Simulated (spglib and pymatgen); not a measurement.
Space group C2/c (No. 15); a = 10.5613 Å, b = 5.7992 Å, c = 8.5011 Å, α = γ = 90.00°, β = 125.19°

```
atom  site  symmetry       x       y       z
----  ----  --------  ------  ------  ------
Sn      4e         2  0.0000  0.1017  0.7500
C       8f         1  0.1987  0.7049  0.0316
O       8f         1  0.0699  0.1920  0.4627
O       8f         1  0.2520  0.0368  0.3541
```

Task: Which reflections appear in the electron diffraction pattern down [011]?

Result: one of each Friedel pair, out to 0.76 1/Å (kinematic intensities, thin crystal, no double diffraction; above 0.5 % of the strongest):

| hkl | g (1/Å) | d (Å) | I (%) |
|---|---|---|---|
| 1 1 -1 | 0.211 | 4.732 | 1.2 |
| 200 | 0.232 | 4.315 | 17 |
| 1 -1 1 | 0.288 | 3.469 | 100 |
| 3 1 -1 | 0.337 | 2.967 | 9.2 |
| 0 2 -2 | 0.449 | 2.226 | 44 |
| 400 | 0.463 | 2.158 | 79 |
| 3 -1 1 | 0.478 | 2.090 | 11 |
| 4 2 -2 | 0.513 | 1.951 | 0.6 |
| 5 1 -1 | 0.538 | 1.857 | 2.7 |
| 3 3 -3 | 0.634 | 1.577 | 20 |
| 1 3 -3 | 0.640 | 1.562 | 1.0 |
| 5 -1 1 | 0.694 | 1.440 | 21 |
| 600 | 0.695 | 1.438 | 0.6 |
| 5 3 -3 | 0.708 | 1.412 | 8.1 |
| 1 -3 3 | 0.725 | 1.380 | 29 |
| 4 -2 2 | 0.755 | 1.324 | 6.4 |

The structure is the DFT-relaxed one (GGA, GGA+U or r2SCAN) of Materials Project entry mp-542769. Analysis: spglib and pymatgen, 0.01 Å.
